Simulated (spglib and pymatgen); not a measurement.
# GdCd2: one structure

```yaml
crystal:
  lattice:
    - [4.96464, 0.00000, 0.00000]
    - [-2.48232, 4.29950, 0.00000]
    - [0.00000, 0.00000, 3.48080]
  atoms:
    - { symbol: Gd, position: [0.00000, 0.00000, 0.00000] }
    - { symbol: Cd, position: [0.66667, 0.33333, 0.50000] }
    - { symbol: Cd, position: [0.33333, 0.66667, 0.50000] }
```

Question: Compute the reciprocal basis b1, b2, b3 (a_i·b_j = 2π δ_ij).

Answer: rows in 1/Å:
```
1.2656  0.7307  0.0000
0.0000  1.4614  0.0000
0.0000  0.0000  1.8051
```

Zone volume 3.339 Å⁻³.

Question: How many irreducible k-points remain of a Γ-centred 6×6×8 mesh, with time reversal?

Answer: 35 of 288.

Coordinates from mp-20965 of the Materials Project (computed, not measured). Analysis: spglib and pymatgen, 0.01 Å.
